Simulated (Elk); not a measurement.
# Optical conductivity and Kerr rotation of Mn3SnP, part 2 of 2

Aim: the polar Kerr rotation of Mn3SnP from the optical conductivity tensor.

Elk 11.2.3 (patched build); PBE; all-electron APW+lo, Dirac cores, scalar-relativistic bands with second-variational spin-orbit coupling.

So far. Step 2 (Ground state with spin–orbit coupling): After 22 cycles the largest moment stands at 1.24 μB.

The structure was built from a prototype and need not be the compound's stable phase.

**4. Optics with a broadening of 0.11 eV**

The broadening stands for the lifetime of the excited states; it lowers and widens the peaks.

File elk.in:

```
tasks
  121
  122

xctype
  20

rgkmax
  7.0

nempty
  14

swidth
  0.004

reducebf
  0.5

epsengy
  1e-05

maxscl
  100

lmaxi
  3

spinpol
  .true.

spinorb
  .true.

cmagz
  .true.

intraband
  .false.

sppath
  './'

avec
  6.15807729942 -1.65005183931 4.50802546011
  -1.65005183931 6.15807729942 4.50802546011
  -4.50802546011 -4.50802546011 4.50802546011

atoms
  3
  'Mn.in'
  3
  0.0000000000 0.5000000000 0.5000000000   0.000000 0.000000 -0.000262
  0.5000000000 0.0000000000 0.5000000000   0.000000 0.000000 -0.000262
  0.5000000000 0.5000000000 0.0000000000   0.000000 0.000000 -0.000262
  'Sn.in'
  1
  0.0000000000 0.0000000000 0.0000000000   0.000000 0.000000 0.000000
  'P.in'
  1
  0.5000000000 0.5000000000 0.5000000000   0.000000 0.000000 0.000000

ngridk
  10 10 10

wplot
  240 100 0
  0.00000 0.30000

optcomp
  1 1
  1 2
  3 3
```

On the command line:

```
OMP_NUM_THREADS=4 elk
```

Numbers of over 12 decimals in the logs are rounded to 6 here.

The log of the run:

```text
┌─────────────────────────────────┐
│ Elk code version 11.2.3 started │
└─────────────────────────────────┘

Info(readinput): the functional depends on the density's gradient
 muffin-tin radial points multiplied by    2.00000
 (not where nrmtscf is given)

┌────────────────────┐
│ Current task : 121 │
└────────────────────┘

Info(checkmt): changed muffin-tin radius of species 1 (Mn) from   2.4000 to   2.0108
Info(checkmt): changed muffin-tin radius of species 3 (P) from   2.2000 to   1.8432

Info(dielectric):
 dielectric tensor written to EPSILON_ij.OUT
 optical conductivity written to SIGMA_ij.OUT
 for components
  i = 1, j = 1
  i = 1, j = 2
  i = 3, j = 3

┌────────────────────┐
│ Current task : 122 │
└────────────────────┘

Warning(chksvso): spin-orbit splittings by the second variation are low [figures from our tests cut]: local-orbitals by j (lorbdm 7 and 8, zora) mend levels alone

Info(dielectric):
 dielectric tensor written to EPSILON_ij.OUT
 optical conductivity written to SIGMA_ij.OUT
 for components
  i = 1, j = 1
  i = 1, j = 2

Info(moke):
 complex Kerr angle in degrees written to KERR.OUT

┌──────────────────┐
│ Elk code stopped │
└──────────────────┘
```

Wall time 1.8 min (4 threads of Arm Neoverse V1, shared host); peak memory 0.06 GiB.

Intraband term left out, so in a metal the low energies lack the Drude part. Table of polar Kerr angle by photon energy; values in degrees:

| photon energy (eV) | rotation | ellipticity |
| --- | --- | --- |
| 0.0 | 0 | 0 |
| 0.5 | 0.279 | 0.158 |
| 1.0 | 0.321 | 0.124 |
| 1.5 | 0.185 | 0.432 |
| 2.0 | 0.208 | 0.137 |
| 2.5 | 0.462 | 0.166 |
| 3.0 | -0.184 | 0.172 |
| 3.5 | 0.200 | 0.0766 |
| 4.0 | 0.534 | 0.247 |
| 4.5 | -0.206 | 0.282 |
| 5.0 | 0.0767 | 0.391 |
| 5.5 | -0.499 | 0.230 |
| 6.0 | -0.394 | -0.244 |
| 6.5 | 0.0957 | -0.0115 |
| 7.0 | 0.112 | 0.123 |
| 7.5 | -0.161 | -0.0178 |
| 8.0 | 0.210 | -0.0309 |

Intraband term left out, so in a metal the low energies lack the Drude part. Optical conductivity against photon energy:

| photon energy (eV) | Re sigma xx (S/cm) | Im sigma xx (S/cm) | Re sigma xy (S/cm) | Im sigma xy (S/cm) | Re sigma zz (S/cm) | Im sigma zz (S/cm) |
| --- | --- | --- | --- | --- | --- | --- |
| 0.0 | 1792 | 0 | -195 | 0 | 1784 | 0 |
| 0.5 | 2526 | -1179 | -81.5 | -59.8 | 2516 | -1186 |
| 1.0 | 3647 | -2276 | -141 | -44.0 | 3658 | -2272 |
| 1.5 | 4614 | -1458 | -19.2 | -195 | 4595 | -1463 |
| 2.0 | 5547 | -822 | -48.2 | -101 | 5553 | -820 |
| 2.5 | 3992 | -312 | -67.5 | -98.4 | 3993 | -311 |
| 3.0 | 4044 | -1971 | 52.3 | -42.5 | 4047 | -1970 |
| 3.5 | 5126 | -3088 | -77.7 | -24.6 | 5137 | -3070 |
| 4.0 | 9417 | -2695 | -308 | -302 | 9412 | -2678 |
| 4.5 | 9607 | 1752 | 237 | 19.3 | 9624 | 1756 |
| 5.0 | 6729 | 2036 | 130 | -86.4 | 6729 | 2029 |
| 5.5 | 6713 | 1983 | 152 | 136 | 6688 | 1968 |
| 6.0 | 7417 | 2281 | -31.6 | 189 | 7427 | 2302 |
| 6.5 | 6068 | 3208 | -7.35 | -30.6 | 6083 | 3200 |
| 7.0 | 5500 | 2623 | 26.2 | -35.1 | 5502 | 2623 |
| 7.5 | 5718 | 2729 | 3.59 | 43.4 | 5714 | 2711 |
| 8.0 | 5412 | 2932 | -14.0 | -50.7 | 5413 | 2924 |

**5. Optics with a broadening of 0.30 eV**

The broadening stands for the lifetime of the excited states; it lowers and widens the peaks.

Edit elk.in of step 4 so:

```diff
@@ -14,3 +14,3 @@
 swidth
-  0.004
+  0.011
```

On the command line:

```
OMP_NUM_THREADS=4 elk
```

The log of the run:

```text
┌─────────────────────────────────┐
│ Elk code version 11.2.3 started │
└─────────────────────────────────┘

Info(readinput): the functional depends on the density's gradient
 muffin-tin radial points multiplied by    2.00000
 (not where nrmtscf is given)

┌────────────────────┐
│ Current task : 121 │
└────────────────────┘

Info(checkmt): changed muffin-tin radius of species 1 (Mn) from   2.4000 to   2.0108
Info(checkmt): changed muffin-tin radius of species 3 (P) from   2.2000 to   1.8432

Info(dielectric):
 dielectric tensor written to EPSILON_ij.OUT
 optical conductivity written to SIGMA_ij.OUT
 for components
  i = 1, j = 1
  i = 1, j = 2
  i = 3, j = 3

┌────────────────────┐
│ Current task : 122 │
└────────────────────┘

Warning(chksvso): spin-orbit splittings by the second variation are low [figures from our tests cut]: local-orbitals by j (lorbdm 7 and 8, zora) mend levels alone

Info(dielectric):
 dielectric tensor written to EPSILON_ij.OUT
 optical conductivity written to SIGMA_ij.OUT
 for components
  i = 1, j = 1
  i = 1, j = 2

Info(moke):
 complex Kerr angle in degrees written to KERR.OUT

┌──────────────────┐
│ Elk code stopped │
└──────────────────┘
```

Wall time 1.8 min (4 threads); peak memory 0.07 GiB; 7.3 min of CPU time.

Intraband term left out, so in a metal the low energies lack the Drude part. The polar Kerr angle by photon energy; values in degrees:

| photon energy (eV) | rotation | ellipticity |
| --- | --- | --- |
| 0.0 | 0 | 0 |
| 0.2 | 0.304 | -0.0829 |
| 0.4 | 0.323 | 0.0144 |
| 0.6 | 0.298 | 0.0365 |
| 0.8 | 0.318 | 0.0460 |
| 1.0 | 0.330 | 0.0935 |
| 1.2 | 0.327 | 0.153 |
| 1.4 | 0.272 | 0.227 |
| 1.6 | 0.168 | 0.232 |
| 1.8 | 0.116 | 0.167 |
| 2.0 | 0.126 | 0.128 |
| 2.2 | 0.128 | 0.0940 |
| 2.4 | 0.198 | 0.0916 |
| 2.6 | 0.197 | 0.183 |
| 2.8 | 0.103 | 0.214 |
| 3.0 | 0.0258 | 0.138 |
| 3.2 | 0.0586 | 0.0427 |
| 3.4 | 0.134 | 0.0260 |
| 3.6 | 0.175 | 0.0388 |
| 3.8 | 0.244 | 0.0630 |
| 4.0 | 0.282 | 0.170 |
| 4.2 | 0.221 | 0.265 |
| 4.4 | 0.119 | 0.289 |
| 4.6 | 0.0896 | 0.231 |
| 4.8 | 0.108 | 0.269 |
| 5.0 | 0.0491 | 0.321 |
| 5.2 | -0.0525 | 0.339 |
| 5.4 | -0.178 | 0.274 |
| 5.6 | -0.210 | 0.135 |
| 5.8 | -0.188 | 0.0573 |
| 6.0 | -0.153 | -0.0509 |
| 6.2 | -0.0269 | -0.0913 |
| 6.4 | 0.0465 | -0.0395 |
| 6.6 | 0.0663 | 0.00420 |
| 6.8 | 0.0713 | 0.0444 |
| 7.0 | 0.0497 | 0.0829 |
| 7.2 | -0.00623 | 0.0932 |
| 7.4 | -0.0530 | 0.0389 |
| 7.6 | -0.0298 | -0.0401 |
| 7.8 | 0.0543 | -0.0645 |
| 8.0 | 0.113 | -0.0179 |

**6. An attempt with other settings**

An input with a fault is tried, to see how the program answers.

File elk.in:

```
tasks
  0

xctype
  20

rgkmax
  7.0

nempty
  14

swidth
  0.005

reducebf
  0.5

epsengy
  1e-05

maxscl
  75

lmaxi
  3

spinpol
  .true.

spinorb
  .true.

cmagz
  .true.

sppath
  './'

avec
  6.15807729942 -1.65005183931 4.50802546011
  -1.65005183931 6.15807729942 4.50802546011
  -4.50802546011 -4.50802546011 4.50802546011

atoms
  3
  'Mn.in'
  3
  0.0000000000 0.5000000000 0.5000000000   0.000000 0.000000 0.000000
  0.5000000000 0.0000000000 0.5000000000   0.000000 0.000000 0.000000
  0.5000000000 0.5000000000 0.0000000000   0.000000 0.000000 0.000000
  'Sn.in'
  1
  0.0000000000 0.0000000000 0.0000000000   0.000000 0.000000 0.000000
  'P.in'
  1
  0.5000000000 0.5000000000 0.5000000000   0.000000 0.000000 0.000000

ngridk
  6 6 6
```

On the command line:

```
OMP_NUM_THREADS=4 elk
```

The log of the run:

```text
Warning(chksvso): spin-orbit splittings by the second variation are low [figures from our tests cut]: local-orbitals by j (lorbdm 7 and 8, zora) mend levels alone
Warning(linengy): could not find 1 linearisation energies in s.c. loop 5
Warning(linengy): could not find 1 linearisation energies in s.c. loop 6
Warning(linengy): could not find 1 linearisation energies in s.c. loop 7
Warning(linengy): could not find 1 linearisation energies in s.c. loop 8
Warning(linengy): could not find 1 linearisation energies in s.c. loop 9
Warning(linengy): could not find 1 linearisation energies in s.c. loop 10
Warning(linengy): could not find 1 linearisation energies in s.c. loop 11
Warning(linengy): could not find 1 linearisation energies in s.c. loop 12
Warning(linengy): could not find 1 linearisation energies in s.c. loop 13
Warning(linengy): could not find 1 linearisation energies in s.c. loop 14
Warning(linengy): could not find 1 linearisation energies in s.c. loop 15
Warning(linengy): could not find 1 linearisation energies in s.c. loop 16
Warning(linengy): could not find 1 linearisation energies in s.c. loop 17
Warning(linengy): could not find 1 linearisation energies in s.c. loop 18
Warning(linengy): could not find 1 linearisation energies in s.c. loop 19
Warning(gndstate): core states of species 3 leak from the muffin-tin :   0.2653910129E-02

--- INFO.OUT ---
┌─────────────────────────┐
│ Elk code version 11.2.3 │
└─────────────────────────┘

All units are atomic (Hartree, Bohr, etc.)

┌─────────────────────────────────────────────────┐
│ Ground-state run starting from atomic densities │
└─────────────────────────────────────────────────┘

Lattice vectors :
   6.158077299      -1.650051839       4.508025460
  -1.650051839       6.158077299       4.508025460
  -4.508025460      -4.508025460       4.508025460

Species : 1 (Mn)
 parameters loaded from : Mn.in
 name : manganese
 nuclear charge    :   -25.00000000
 electronic charge :    25.00000000
 atomic mass :    100145.9370
 muffin-tin radius :    2.010816297
 number of radial points in muffin-tin :    993
 inner part over the whole radius :   0.9855064968E-02
 number on inner part of muffin-tin    :    696
 approximate nuclear radius :   0.7074591925E-04
 number of mesh points to nuclear radius :    334
 atomic positions (lattice), magnetic fields (Cartesian) :
  1 :   0.00000000  0.50000000  0.50000000    0.00000000  0.00000000  0.00000000
  2 :   0.50000000  0.00000000  0.50000000    0.00000000  0.00000000  0.00000000
  3 :   0.50000000  0.50000000  0.00000000    0.00000000  0.00000000  0.00000000

Species : 2 (Sn)
 parameters loaded from : Sn.in
 name : tin
 nuclear charge    :   -50.00000000
 electronic charge :    50.00000000
 atomic mass :    216395.0922
 muffin-tin radius :    2.600000000
 number of radial points in muffin-tin :   1193
 inner part over the whole radius :   0.9914297220E-02
 number on inner part of muffin-tin    :    850
 approximate nuclear radius :   0.8828114845E-04
 number of mesh points to nuclear radius :    428
 atomic positions (lattice), magnetic fields (Cartesian) :
  1 :   0.00000000  0.00000000  0.00000000    0.00000000  0.00000000  0.00000000

Species : 3 (P)
 parameters loaded from : P.in
 name : phosphorus
 nuclear charge    :   -15.00000000
 electronic charge :    15.00000000
 atomic mass :    56461.71230
 muffin-tin radius :    1.843248272
 number of radial points in muffin-tin :    793
 inner part over the whole radius :   0.9949858063E-02
 number on inner part of muffin-tin    :    551
 approximate nuclear radius :   0.6081821256E-04
 number of mesh points to nuclear radius :    251
 atomic positions (lattice), magnetic fields (Cartesian) :
  1 :   0.50000000  0.50000000  0.50000000    0.00000000  0.00000000  0.00000000

Total number of atoms per unit cell :    5
Total muffin-tin volume :    202.0255639
 ratio of muffin-tin to unit cell volume :   0.4243902180

Spin treatment :
 spin-polarised
 spin-orbit coupling
 global magnetic field (Cartesian) :    0.000000000       0.000000000       0.000000000
 collinear magnetisation in z-direction

Number of Bravais lattice symmetries :   48
Number of crystal symmetries         :   48
Crystal has inversion symmetry
Real symmetric eigensolver will be used

k-point grid :      6     6     6
k-point offset :    0.000000000       0.000000000       0.000000000
k-point set is reduced with full crystal symmetry group
Total number of k-points :       20

Muffin-tin radius times maximum |G+k| :    7.000000000
 using average radius
Maximum |G+k| for APW functions       :    3.341066418
Maximum (1/2)|G+k|²                   :    5.581362405
Maximum |G| for potential and density :    12.00000000
Constant for pseudocharge density :    8
 order of it for each species :   15  15  15
 order of it for pair densities of each species (exact exchange by exxq0 0: 15) :    9  15   6
Radial integration step length :    1

G-vector grid sizes :     30    30    30
Number of G-vectors :    13949

Maximum angular momentum used for
 APW functions            :    8
 outer part of muffin-tin :    6
 inner part of muffin-tin :    3

Number of empty states         :     70
Total number of valence states :    212
Total number of core states    :     70

Third-order local-orbitals added for an l without core states : T
Total number of local-orbitals :     91

Exchange-correlation functional :     20     0     0
 Perdew-Burke-Ernzerhof, Phys. Rev. Lett. 77, 3865 (1996)
 gradient requirement :    1
 generalised gradient approximation (GGA)

Smearing type :    3
 Fermi-Dirac
Smearing width :   0.5000000000E-02
Effective electronic temperature (K) :    1578.875124

Mixing type :    3
 Broyden mixing, J. Phys. A: Math. Gen. 17, L317 (1984)

Kohn-Sham potential initialised from atomic data

┌──────────────────────────────┐
│ Self-consistent loop started │
└──────────────────────────────┘

[... earlier loops left out ...]

┌──────────────────┐
│ Loop number : 19 │
└──────────────────┘

Energies :
 Fermi                       :     0.374407
 sum of occupied eigenvalues :     -5924.6082146947
 electron kinetic            :      10367.947458341
 core electron kinetic       :      9764.7573751834
 Coulomb                     :     -20019.297302283
 Coulomb potential           :     -15842.850005059
 nuclear-nuclear             :     -1346.2691822872
 electron-nuclear            :     -21540.136125279
 Hartree                     :      2867.1080052833
 Madelung                    :     -12097.872299753
 xc potential                :     -449.70566797699
 xc effective B-field        :    -0.84669473785081E-11
 external B-field            :      0.000000
 exchange                    :     -338.89288260121
 correlation                 :     -6.806208
 electron entropic           :    -0.16936896905302E-01
 total energy                :     -9997.0658712912
 (external B-field energy excluded from total)

Density of states at Fermi energy :    218.5933329
 (states/Hartree/unit cell)

Estimated indirect band gap :   0.9605284743E-03
 from k-point 15 to k-point 9
Estimated direct band gap   :   0.1554707643E-02
 at k-point 9

Charges :
 core                        :    70.00000000
 valence                     :    70.00000000
 interstitial                :    9.858651614
 muffin-tins (core leakage)
  species : 1 (Mn)
   atom 1                    :    23.11582356     ( -0.2139876152E-06)
   atom 2                    :    23.11582356     ( -0.2139876152E-06)
   atom 3                    :    23.11582356     ( -0.2139876152E-06)
  species : 2 (Sn)
   atom 1                    :    48.12369443     (  0.6564867344E-04)
  species : 3 (P)
   atom 1                    :    12.67018326     (  0.2653910129E-02)
 total in muffin-tins        :    130.1413484
 total calculated charge     :    139.9971745
 total charge                :    140.0000000
 error                       :   0.2825477124E-02

Moments :
 interstitial                :  -0.2412137522E-24
 muffin-tins
  species : 1 (Mn)
   atom 1                    :  -0.1444985260E-22
   atom 2                    :   0.1444985260E-22
   atom 3                    :  -0.1444985260E-22
  species : 2 (Sn)
   atom 1                    :   0.2779985961E-23
  species : 3 (P)
   atom 1                    :   0.5627089685E-23
 total in muffin-tins        :  -0.6042776958E-23
 total moment                :  -0.6283990711E-23

┌──────────────────────────────┐
│ Self-consistent loop stopped │
└──────────────────────────────┘

Warning : core states of species 3 leak from the muffin-tin :   0.2653910129E-02

Wrote STATE.OUT
```

It took 4.2 min on 4 threads; peak memory 0.55 GiB.

The run converged, to whatever state an unseeded start reaches.

The fault in the input: no seed field for a magnet.

The largest moment is 0 μB against 1.24 μB in the first run, and the free energy lies +0.304 eV from it.

Without a seed both spins stay alike by symmetry, so no moment can form.

**7. The strongest peak**

The largest local extreme of the rotation above 1.5 eV, for majority spin along +z:

| broadening (eV) | energy (eV) | rotation (°) | ellipticity (°) | rotation at 1.96 eV (°) |
| --- | --- | --- | --- | --- |
| 0.11 | 3.98 | 0.552 | 0.181 | 0.186 |
| 0.30 | 3.98 | 0.284 | 0.157 | 0.125 |

**8. Results**

| Property | Result |
| --- | --- |
| net spin moment | 3.64 μB a cell |
| strongest peak above 1.5 eV | 0.55° at 4.0 eV |
| rotation at 1.96 eV | 0.19° |

Above 1.5 eV the rotation peaks at 3.98 eV, with 0.55° for majority spin along +z at a broadening of 0.11 eV. The run's majority spin points along +z; the magnetisation points the other way, and the angle changes sign with it. The intraband (Drude) term is left out, which matters in a metal: most under about 1.5 eV, and higher wherever the diagonal response is small. These are independent-particle spectra on a 10×10×10 mesh, not shown converged. A linearisation energy was not found in some loops, which can move the energies.

[Logs and program files are shortened in this print: banners, set-up blocks, solver, clock and traceback lines can be left out without a mark of their own.]

[Logs are printed without paths, hosts, clocks, repeated set-up lines and the standing remarks that a program may print on its own settings, such as how far it seeks lower states.]

[Hosts, paths, dates, database ids (printed as entryN), source tags and the programs' standing remarks are cut or masked in the printed files.]

[Where a cell is said to come from a database of computed structures, the database is the Materials Project.]
